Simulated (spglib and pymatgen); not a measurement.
**Gd₃MgAlS₇: one structure**

Space group P6₃ (No. 173); a = 9.775 Å, b = 9.775 Å, c = 6.183 Å, α = 90.00°, β = 90.00°, γ = 120.00°

```
atom  site  symmetry       x       y       z
----  ----  --------  ------  ------  ------
Gd      6c         1  0.2253  0.3802  0.2671
Mg      2a       3..  0.0000  0.0000  0.4496
Al      2b       3..  0.6667  0.3333  0.3461
S       6c         1  0.2433  0.1052  0.1875
S       6c         1  0.5699  0.0927  0.4980
S       2b       3..  0.3333  0.6667  0.4823
```

Question: List the strongest reflections for Cu Kα radiation (λ = 1.54184 Å).

Answer: Simulated powder pattern, Cu Kα, λ = 1.54184 Å (kinematic, ideal powder, no thermal factors, no anomalous dispersion; the 30 strongest lines at most, above 1 %, up to 2θ = 90°):

| 2θ (°) | I/Imax (%) | hkl |
|---|---|---|
| 17.76 | 52 | (1 0 -1 1) |
| 20.99 | 22 | (2 0 -2 0) |
| 23.20 | 20 | (1 1 -2 1) |
| 25.50 | 100 | (2 0 -2 1) |
| 27.88 | 31 | (2 1 -3 0)+(1 2 -3 0) |
| 28.88 | 20 | (0002) |
| 31.48 | 13 | (2 1 -3 1)+(1 2 -3 1) |
| 34.32 | 15 | (1 1 -2 2) |
| 34.95 | 45 | (3 0 -3 1) |
| 35.97 | 37 | (2 0 -2 2) |
| 36.78 | 34 | (2 2 -4 0) |
| 38.34 | 12 | (1 3 -4 0)+(3 1 -4 0) |
| 40.58 | 41 | (2 1 -3 2)+(1 2 -3 2) |
| 41.13 | 26 | (1 3 -4 1)+(3 1 -4 1) |
| 45.29 | 9.5 | (4 0 -4 1) |
| 47.42 | 12 | (2 2 -4 2) |
| 48.70 | 8.6 | (1 3 -4 2)+(3 1 -4 2) |
| 49.17 | 26 | (2 0 -2 3) |
| 49.17 | 21 | (2 3 -5 1)+(3 2 -5 1) |
| 49.33 | 7.5 | (1 4 -5 0)+(4 1 -5 0) |
| 51.64 | 26 | (4 1 -5 1)+(1 4 -5 1) |
| 55.19 | 8.0 | (3 0 -3 3) |
| 59.70 | 8.4 | (1 3 -4 3)+(3 1 -4 3) |
| 66.11 | 9.9 | (2 3 -5 3)+(3 2 -5 3) |
| 67.27 | 7.5 | (2 1 -3 4)+(1 2 -3 4) |
| 68.17 | 10 | (4 1 -5 3)+(6 0 -6 1) |
| 68.81 | 11 | (1 5 -6 2)+(5 1 -6 2) |
| 74.82 | 12 | (4 3 -7 2)+(3 4 -7 2) |
| 75.19 | 15 | (6 1 -7 1)+(1 6 -7 1) |
| 89.60 | 8.0 | (6 1 -7 3)+(1 6 -7 3) |

Coordinates from mp-1190789 of the Materials Project (computed, not measured). (spglib and pymatgen; tolerance 0.01 Å.)
